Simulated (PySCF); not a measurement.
Ligands exchanged one at a time, Ga N(CH3)2-I. All species are isolated molecules in the gas phase. One relaxed conformer stands for each flexible species; it need not be the lowest. Strings in code marks are SMILES.

These are PBE0-D3(BJ)/def2-TZVP // PBE0-D3(BJ)/def2-SVP (PySCF 2.14.0) values and carry that method's errors. All candidates: neutral, multiplicity 1. Delta-SCF ions had no search for a lower state. Excitations are Tamm–Dancoff values on a coarser integration grid. The basis has no diffuse functions, so Rydberg states are missing or too high.

```
Item                                     Result
--------------------------------------  -------
vertical ionisation energy (Delta-SCF)  8.31 eV
T1 excitation (TDA)                     3.67 eV
HOMO–LUMO gap                           5.17 eV
```

Q: Which member has these values?
A. `[I][Ga]([I])[I]`
B. `C[N](C)[Ga]([I])[I]` (C–N–Ga–I torsion 0°)
C. `C[N](C)[Ga]([N](C)C)[N](C)C`
D. `C[N](C)[Ga]([I])[N](C)C` (C–N–Ga–I torsion -16°, I–Ga–N–C torsion 161°)

A: B, `C[N](C)[Ga]([I])[I]` (C–N–Ga–I torsion 0°). The others give `C[N](C)[Ga]([N](C)C)[N](C)C`: 7.28 eV, 4.57 eV, 6.19 eV; `C[N](C)[Ga]([I])[N](C)C` (C–N–Ga–I torsion -16°, I–Ga–N–C torsion 161°): 7.60 eV, 4.01 eV, 5.61 eV; `[I][Ga]([I])[I]`: 9.43 eV, 3.74 eV, 5.22 eV
